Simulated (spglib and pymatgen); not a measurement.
```cif
data_Cl8Mg2Na4
_chemical_formula_sum 'Na4 Mg2 Cl8'
_space_group_name_H-M_alt 'Pbam'
_space_group_IT_number 55
_space_group_name_Hall '-P 2 2ab'
_cell_length_a 6.88837
_cell_length_b 11.80341
_cell_length_c 3.79931
_cell_angle_alpha 90.000
_cell_angle_beta 90.000
_cell_angle_gamma 90.000
loop_
_atom_site_label
_atom_site_type_symbol
_atom_site_symmetry_multiplicity
_atom_site_Wyckoff_symbol
_atom_site_fract_x
_atom_site_fract_y
_atom_site_fract_z
_atom_site_occupancy
Na1 Na 4 h 0.41466 0.18152 0.50000 1
Mg1 Mg 2 a 0.00000 0.00000 0.00000 1
Cl1 Cl 4 g 0.12010 0.19657 0.00000 1
Cl2 Cl 4 h 0.26215 0.45633 0.50000 1
```

Task: Do the factor-group analysis of the Γ-point phonons.

Result: Point group mmm, 14 atoms in the primitive cell, 42 modes. Γ = 6Ag + 6B1g + 3B2g + 3B3g + 4Au + 4B1u + 8B2u + 8B3u. Acoustic: B1u + B2u + B3u. IR active: 3B1u + 7B2u + 7B3u. Raman active: 6Ag + 6B1g + 3B2g + 3B3g. Silent: 4Au. (Labels as in phonopy's character tables, standard setting.)

Structure: Materials Project mp-28657, relaxed with DFT. Worked out with spglib and pymatgen to 0.01 Å.
